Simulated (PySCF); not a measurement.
Gas-phase reaction: 2 GeF₃ + 3 GeCl₂ + 2 H = 2 GeHCl₃ + 3 GeF₂

Computed with PySCF and rigid-rotor harmonic-oscillator thermochemistry at 1 bar. † marks an energy on the PBE0/def2-TZVP geometry and frequencies; other levels use their own. CCSD(T) freezes the core. 6-31G* has spherical d functions here. Open shells (unrestricted): GeF₃ (multiplicity 2), H (multiplicity 2); the rest are closed-shell singlets. B3LYP is the form with VWN-RPA correlation. Ge: all electrons, no relativistic terms. GeF₃: computed as isolated molecules; such fragments, hydroxides, amides, oligomers or adducts are transient or little studied in the gas. CCSD(T) isn't extrapolated to the basis-set limit; its ΔH°(298 K) is -749.8 kJ in def2-SVP and -764.9 kJ in def2-TZVPP. The harmonic model lacks anharmonicity and excited electronic states, which grow with temperature; levels with a mode under 35 cm⁻¹ are left out.

ΔH° and ΔS° at 298 K: B3LYP/def2-TZVP† -716 kJ, -243 J/K; BLYP/def2-TZVP† -683 kJ, -243 J/K; CCSD(T)/def2-SVP† -750 kJ, -243 J/K; HF/6-31G* -575 kJ, -244 J/K.

### Question
With the heat capacities included, give log10 K (1 bar) at 600, 800, 1400, 1800, 2500 K from B3LYP/def2-TZVP†, BLYP/def2-TZVP†, CCSD(T)/def2-SVP†, HF/6-31G*.

### Answer
```
T (K)  B3LYP/def2-TZVP†  BLYP/def2-TZVP†  CCSD(T)/def2-SVP†  HF/6-31G*
-----  ----------------  ---------------  -----------------  ---------
600                49.4             46.5               52.3       37.1
800                33.7             31.5               35.9       24.4
1400               13.4             12.2               14.7        8.0
1800                7.4              6.4                8.4        3.2
2500                1.5              0.8                2.2       -1.6
```
